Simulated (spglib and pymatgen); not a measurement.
LiLu(WO4)2: monoclinic, a = 5.0713 Å, b = 5.8996 Å, c = 10.9453 Å, α = 90.00°, β = 115.25°, γ = 90.00°.

Task: Compute d for (1 3 -2) and (1 -1 3) and their interplanar angle.

Result: d(1 3 -2) = 1.798 Å, d(1 -1 3) = 2.111 Å, angle between normals 110.1°; both lie in the zone [7 -5 -4].

Task: Compute d for (-2 3 -1) and (1 -1 2) and their interplanar angle.

Result: d(-2 3 -1) = 1.419 Å, d(1 -1 2) = 2.543 Å, angle between normals 153.8°; both lie in the zone [5 3 -1].

Task: Give the spacings of the planes (121) and (-1 -2 3) and the angle between them.

Result: d(121) = 2.285 Å, d(-1 -2 3) = 2.248 Å, angle between normals 125.5°; both lie in the zone [2 -1 0].

Coordinates from mp-1190882 of the Materials Project (computed, not measured). By spglib and pymatgen, symprec 0.01 Å.
